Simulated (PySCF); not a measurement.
Cl2H2NTi, neutral, multiplicity 2. Atoms are numbered in the order given.

```xyz
6

Ti     0.0000     0.0000     0.2380
Cl     0.0000     1.9822    -0.7445
Cl     0.0000    -1.9822    -0.7445
N      0.0000     0.0000     2.0995
H      0.0000    -0.8401     2.6914
H      0.0000     0.8401     2.6914
```
Charge 0, spin multiplicity 2.

Geometry: PBE-D3(BJ)/def2-SVP. The spin state was assumed, not searched. The isomer is the one that the SMILES or the coordinates give; other isomers of the formula were not compared. The values are those of a single conformer.

Calculation: PBE-D3(BJ)/def2-SVP run with PySCF.

Frequencies are harmonic and unscaled.

Computed normal modes with their intensities:
| mode | ν (cm⁻¹) | IR (km/mol) | moving atoms (share of kinetic energy) |
|---|---|---|---|
| 1 | 88 | 1.6 | Ti 60 %, Cl 18 %, N 13 %, H 9 % |
| 2 | 94 | 3.0 | Cl 67 %, Ti 23 %, N 8 % |
| 3 | 130 | 2.9 | N 44 %, H 26 %, Cl 25 % |
| 4 | 288 | 0.0 | H 99 % |
| 5 | 372 | 16.5 | Cl 80 %, Ti 13 % |
| 6 | 399 | 2.3 | H 61 %, Cl 16 %, N 14 %, Ti 8 % |
| 7 | 493 | 174.5 | H 77 %, N 22 % |
| 8 | 520 | 138.7 | Ti 49 %, Cl 28 %, H 16 % |
| 9 | 719 | 106.0 | N 59 %, Ti 29 %, H 12 % |
| 10 | 1424 | 32.7 | H 88 %, N 12 % |
| 11 | 3439 | 88.2 | H 96 % |
| 12 | 3540 | 30.6 | H 92 %, N 8 % |
